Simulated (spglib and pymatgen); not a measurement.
```yaml
crystal:
  lattice:
    - [-2.15265, 2.15265, 5.54718]
    - [2.15265, -2.15265, 5.54718]
    - [2.15265, 2.15265, -5.54718]
  atoms:
    - { symbol: Pr, position: [0.01252, 0.01252, 0.00000] }
    - { symbol: Al, position: [0.75145, 0.25145, 0.50000] }
    - { symbol: Al, position: [0.25145, 0.75145, 0.50000] }
    - { symbol: Al, position: [0.60613, 0.60613, 0.00000] }
    - { symbol: Ag, position: [0.37917, 0.37917, 0.00000] }
```

**Question.** Compute the reciprocal basis b1, b2, b3 (a_i·b_j = 2π δ_ij).

**Answer.** rows in 1/Å:
```
0.0000  1.4594  0.5663
1.4594  0.0000  0.5663
1.4594  1.4594  0.0000
```

Zone volume 2.412 Å⁻³.

**Question.** How many irreducible k-points remain of a Γ-centred 14×14×14 mesh, with time reversal?

**Answer.** 244 of 2744.

**Question.** Give a standard band path and its points in this reciprocal basis.

**Answer.** Several could match; the one computed here: the path of Hinuma et al. (seekpath, lattice type tI2): Γ–X, X–P, P–N, N–Γ, Γ–M, M–S, S_0–Γ, X–R, G–M.

```csv
point,k1,k2,k3
Γ,0.0000,0.0000,0.0000
X,0.0000,0.0000,0.5000
P,0.2500,0.2500,0.2500
N,0.0000,0.5000,0.0000
M,0.5000,0.5000,-0.5000
S,0.2876,0.7124,-0.2876
S_0,-0.2876,0.2876,0.2876
R,-0.0753,0.0753,0.5000
G,0.5000,0.5000,-0.0753
```

Coordinates from mp-1219803 of the Materials Project (computed, not measured). Analysis: spglib and pymatgen, 0.01 Å.
